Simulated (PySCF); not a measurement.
AlCl2, charge +1. Atoms are numbered in the order given.

```xyz
3

Al     0.0000     0.0000     0.0000
Cl     0.0000     0.0000    -1.9927
Cl     0.0000     0.0000     1.9927
```
Charge +1, spin multiplicity 1.

Geometry optimised at ωB97X-D3(BJ)/def2-TZVP. The multiplicity is an assumed one; other spin states were not compared. The isomer is the one that the SMILES or the coordinates give; other isomers of the formula were not compared.

Method: IEF-PCM-ωB97X/def2-SVP in PySCF 2.14.0.

The values are the electrostatic part of the solvation free energy, E(continuum) − E(gas) at the gas-phase geometry, in a cavity of scaled van der Waals radii (PySCF's table); cavitation and dispersion terms are not included. A continuum can't describe solvent molecules that bind to the metal. In vacuum the orbital gap is 11.74 eV.

Computed values in water (ε = 78.36), dimethylsulfoxide (ε = 46.83), ethanol (ε = 24.85):
```json
[
 {"solvent": "water", "ε": "78.36", "ΔG(elec) (kcal/mol)": "-73.9", "gap (eV)": "12.26"},
 {"solvent": "dimethylsulfoxide", "ε": "46.83", "ΔG(elec) (kcal/mol)": "-73.2", "gap (eV)": "12.25"},
 {"solvent": "ethanol", "ε": "24.85", "ΔG(elec) (kcal/mol)": "-71.6", "gap (eV)": "12.23"}
]
```
